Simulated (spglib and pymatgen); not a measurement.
```cif
data_Hf18Se2W8
_chemical_formula_sum 'Hf18 W8 Se2'
_space_group_name_H-M_alt 'P63/mmc'
_space_group_IT_number 194
_space_group_name_Hall '-P 6c 2c'
_cell_length_a 8.74709
_cell_length_b 8.74709
_cell_length_c 8.65622
_cell_angle_alpha 90.000
_cell_angle_beta 90.000
_cell_angle_gamma 120.000
loop_
_atom_site_label
_atom_site_type_symbol
_atom_site_symmetry_multiplicity
_atom_site_Wyckoff_symbol
_atom_site_fract_x
_atom_site_fract_y
_atom_site_fract_z
_atom_site_occupancy
Hf1 Hf 12 k 0.19329 0.38658 0.04774 1
Hf2 Hf 6 h 0.54256 0.08512 0.25000 1
W1 W 6 h 0.22018 0.11009 0.25000 1
W2 W 2 a 0.00000 0.00000 0.00000 1
Se1 Se 2 c 0.33333 0.66667 0.25000 1
```

### Question
Do the factor-group analysis of the Γ-point phonons.

### Answer
Point group 6/mmm, 28 atoms in the primitive cell, 84 modes. Γ = 4A1g + 3A2g + 5B1g + B2g + 5E1g + 8E2g + A1u + 6A2u + 3B1u + 5B2u + 9E1u + 6E2u. Acoustic: A2u + E1u. IR active: 5A2u + 8E1u. Raman active: 4A1g + 5E1g + 8E2g. Silent: 3A2g + 5B1g + B2g + A1u + 3B1u + 5B2u + 6E2u. (Labels as in phonopy's character tables, standard setting.)

### Question
Which tensor components does the point group allow?

### Answer
| Property | Value |
|---|---|
| Point group | 6/mmm |
| Centre of inversion | yes |
| Chiral (Sohncke) group | no |
| Spontaneous polarisation | forbidden |
| Dielectric tensor | 2 independent; non-zero ε11, ε22, ε33 |
| Piezoelectric tensor | all zero |
| Elastic tensor | 5 independent; non-zero C11, C12, C13, C22, C23, C33, C44, C55, C66 |

(Cartesian frame: a along x, b in the xy plane; Voigt indices.)

Structure: Materials Project mp-1194253, relaxed with DFT. By spglib and pymatgen, symprec 0.01 Å.
